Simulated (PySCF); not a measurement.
Computed with B3LYP-D3(BJ)/def2-TZVP // PBE0-D4/def2-TZVP in PySCF 2.14.0. Gas-phase values, no solvent. One relaxed conformer stands for a flexible species; it need not be the lowest. B3LYP has the VWN-RPA correlation part, as in Gaussian. 

Reference species (SMILES): `C(=O)/N=C/O` (O–C–N–C torsion 34°, N–C–O–H torsion 2°) (neutral, multiplicity 1).

```json
{
  "HOMO–LUMO gap": "5.87 eV",
  "HOMO": "-7.58 eV",
  "LUMO": "-1.71 eV"
}
```

Changed species: `N#COCO`.

**Question.** Give the shifts of the HOMO–LUMO gap, HOMO and LUMO.

**Answer.** the HOMO–LUMO gap rises by 2.54 eV, to 8.41 eV; the HOMO falls by 0.92 eV, to -8.50 eV; the LUMO goes up by 1.63 eV, to -0.08 eV.
